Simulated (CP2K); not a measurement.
# Input and output of a self-consistent single point for In₃Cu (P1, 4 atoms in the cell) (CP2K)

Computed with PBEsol, GPW, DZVP-MOLOPT-SR-GTH basis, GTH-PBE potentials (GTH_POTENTIALS) (CP2K).

The input file:

```
&GLOBAL
  PROJECT calc
  RUN_TYPE ENERGY_FORCE
  PRINT_LEVEL LOW
&END GLOBAL
&FORCE_EVAL
  METHOD Quickstep
  STRESS_TENSOR ANALYTICAL
  &DFT
    BASIS_SET_FILE_NAME BASIS_MOLOPT
    POTENTIAL_FILE_NAME GTH_POTENTIALS
    &QS
      METHOD GPW
      EPS_DEFAULT 1E-11
    &END QS
    &MGRID
      CUTOFF 600
      REL_CUTOFF 60
      NGRIDS 5
    &END MGRID
    &SCF
      SCF_GUESS ATOMIC
      EPS_SCF 1E-6
      MAX_SCF 100
      ADDED_MOS 9
      &DIAGONALIZATION
        ALGORITHM STANDARD
      &END DIAGONALIZATION
      &MIXING
        METHOD BROYDEN_MIXING
        ALPHA 0.3
        NBUFFER 10
        BETA 1.5
      &END MIXING
      &SMEAR ON
        METHOD METHFESSEL_PAXTON
        SIGMA [eV] 0.2
      &END SMEAR
    &END SCF
    &KPOINTS
      SCHEME MONKHORST-PACK 5 5 5
    &END KPOINTS
    &XC
      &XC_FUNCTIONAL
        &PBE
          PARAMETRIZATION PBESOL
        &END PBE
      &END XC_FUNCTIONAL
    &END XC
    &PRINT
      &MO
        EIGENVALUES T
        OCCUPATION_NUMBERS T
        NDIGITS 8
        FILENAME mo
        &EACH
          QS_SCF 0
        &END EACH
        ADD_LAST NUMERIC
      &END MO
      &MULLIKEN OFF
      &END MULLIKEN
    &END PRINT
  &END DFT
  &SUBSYS
    &CELL
      ABC 4.48277000 4.48277000 4.48277000
      ALPHA_BETA_GAMMA 90.00000000 90.00000000 90.00000000
      PERIODIC XYZ
    &END CELL
    &COORD
      In      -0.03172008     2.25398158     2.27237439
      In       2.24944950    -0.01858108     2.23672292
      In       2.23931396     2.27196197    -0.00455449
      Cu       0.02572662    -0.02458799    -0.02177281
    &END COORD
    &KIND In
      BASIS_SET DZVP-MOLOPT-SR-GTH
      POTENTIAL GTH-PBE-q13
    &END KIND
    &KIND Cu
      BASIS_SET DZVP-MOLOPT-SR-GTH
      POTENTIAL GTH-PBE-q11
    &END KIND
  &END SUBSYS
  &PRINT
    &FORCES ON
    &END FORCES
    &STRESS_TENSOR ON
    &END STRESS_TENSOR
  &END PRINT
&END FORCE_EVAL
```

Output (repeated stretches shortened):

```
 GLOBAL| Method name                                                        CP2K
 GLOBAL| Project name                                                       calc
 GLOBAL| Run type                                                   ENERGY_FORCE

 TOTAL NUMBERS AND MAXIMUM NUMBERS

  Total number of            - Atomic kinds:                                   2
                             - Atoms:                                          4
                             - Shell sets:                                     4
                             - Shells:                                        28
                             - Primitive Cartesian functions:                 24
                             - Cartesian basis functions:                    120
                             - Spherical basis functions:                    100

  Maximum angular momentum of- Orbital basis functions:                        3
                             - Local part of the GTH pseudopotential:          0
                             - Non-local part of the GTH pseudopotential:      4

 SCF PARAMETERS         Density guess:                                    ATOMIC
                        max_scf:                                             100
                        max_diis:                                              4
                        eps_scf:                                        1.00E-06
                        eps_diis:                                       1.00E-01
                        eps_eigval:                                     1.00E-05
                        level_shift [a.u.]:                             0.000000
                        added MOs                                         9    0
                        Mixing method:                            BROYDEN_MIXING
                                                charge density mixing in g-space
                        Smear method:                          METHFESSEL_PAXTON
                        Smearing width (sigma) [a.u.]:                  7.35E-03
                        Accuracy threshold:                             1.00E-10
                        No outer SCF

 Extrapolation method: initial_guess

 Number of electrons:                                                         50
 Number of occupied orbitals:                                                 25
 Number of molecular orbitals:                                                34

 Number of orbital functions:                                                100
 Number of independent orbital functions:                                    100

 SCF WAVEFUNCTION OPTIMIZATION

  Step     Update method      Time    Convergence         Total energy    Change
     1 NoMix/Diag. 0.30E+00      -     0.95112451      -216.8904934690 -2.17E+02
     2 Broy./Diag. 0.30E+00      -     0.19668997      -219.2691325914 -2.38E+00
     3 Broy./Diag. 0.30E+00      -     0.01611476      -217.1944086491  2.07E+00
     4 Broy./Diag. 0.30E+00      -     0.05694852      -216.9357389678  2.59E-01
     5 Broy./Diag. 0.30E+00      -     0.02181540      -216.7265526937  2.09E-01
     6 Broy./Diag. 0.30E+00      -     0.00250970      -216.5673905430  1.59E-01
     7 Broy./Diag. 0.30E+00      -     0.00313060      -216.5982373554 -3.08E-02
   [... 5 lines left out ...]
    13 Broy./Diag. 0.30E+00      -     0.00003017      -216.6451817562 -2.44E-05
    14 Broy./Diag. 0.30E+00      -     0.00000463      -216.6450656707  1.16E-04
    15 Broy./Diag. 0.30E+00      -     0.00000205      -216.6450661729 -5.02E-07
    16 Broy./Diag. 0.30E+00      -     0.00000128      -216.6450616324  4.54E-06
    17 Broy./Diag. 0.30E+00      -     0.00000011      -216.6450614503  1.82E-07

  *** SCF run converged in    17 steps ***

  Electronic density on regular grids:        -49.9999999999        0.0000000001
  Core density on regular grids:               49.9999999995       -0.0000000005
  Total charge density on r-space grids:       -0.0000000005
  Total charge density g-space grids:          -0.0000000005

  Overlap energy of the core charge distribution:               0.00000000000108
  Self energy of the core charge distribution:               -334.25571553584058
  Core Hamiltonian energy:                                    105.90243779543478
  Hartree energy:                                              41.32117883037756
  Exchange-correlation energy:                                -29.61320073892053
  Smearing free energy correction:                              0.00023819863376
  Fermi energy:                                                 0.25253922533003

  Total energy:                                              -216.64506145028815

 ENERGY| Total FORCE_EVAL ( QS ) energy [hartree]           -216.645062931248162

 FORCES| Atomic forces [hartree/bohr]
 FORCES|   Atom     x               y               z               |f|
 FORCES|      1  2.72935997E-03 -1.91753605E-03 -1.21797719E-03   3.55103066E-03
 FORCES|      2 -1.64064551E-03  3.86685471E-03 -7.05027587E-04   4.25926600E-03
 FORCES|      3 -1.51264754E-03 -2.18807843E-03  1.85757004E-03   3.24443466E-03
 FORCES|      4  4.46088596E-04  2.30048266E-04  4.23870217E-05   5.03700209E-04
 FORCES| Sum     2.21555256E-05 -8.71150535E-06 -2.30477113E-05
 FORCES| Total atomic force                                       3.31353985E-05

 STRESS| Analytical stress tensor [bar]
 STRESS|                        x                   y                   z
 STRESS|      x       -2.20204612124E+04  -3.38492630877E+02  -2.44119432529E+02
 STRESS|      y       -3.38492630877E+02  -2.20196418092E+04   4.73752129795E+01
 STRESS|      z       -2.44119432529E+02   4.73752129795E+01  -2.19587819183E+04
 STRESS| 1/3 Trace                                            -2.19996283133E+04
```

The run converged in 17 iterations.

The starting cell comes from a database of computed structures (which also holds hypothetical and non-ambient phases and stackings), without a prior relaxation at this level. Its atoms were displaced at random from the sites of space group no. 221. Spin polarisation is off. Values carry the incompleteness of an atom-centred basis. The potentials were made for another functional than the one used.

Cost on one core of a shared machine: roughly 70 s.
